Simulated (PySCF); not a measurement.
Cl₂GeH, SMILES [Cl][GeH][Cl] (connectivity only; charge and spin as stated), charge +1, multiplicity 1. Atoms are numbered in the order given.

```xyz
4

Cl     0.0000     1.7524     0.5429
Ge     0.0000     0.0000    -0.5134
Cl     0.0000    -1.7524     0.5429
H      0.0000     0.0000    -2.0325
```
Charge +1, spin multiplicity 1.

Geometry optimised at r2SCAN-D4/def2-TZVP. The spin state was assumed, not searched. The isomer is the one that the SMILES or the coordinates give; other isomers of the formula were not compared.

All values below come from PBE/pcSseg-2 in PySCF.

GIAO shieldings, no solvent; atoms alike by connectivity are averaged. δ = σ(ref) − σ: ³⁵Cl against HCl (σ = 936.5 ppm); ⁷³Ge against GeH4 (σ = 1621.0 ppm); ¹H against TMS (σ = 31.47 ppm), references at their B3LYP-D3(BJ)/def2-TZVP geometries, non-relativistic (without spin–orbit terms, shifts of atoms bonded to Cl or Br come out too high).

Problem. Estimate the chemical shifts. (Estimate from the structure and the level; the computed values follow.)

Solution. 
| nucleus | atoms | count | δ (ppm) |
|---|---|---|---|
| ³⁵Cl | Cl1, Cl3 | 2 | 488.1 |
| ⁷³Ge | Ge2 | 1 | 746.2 |
| ¹H | H4 | 1 | 9.66 |
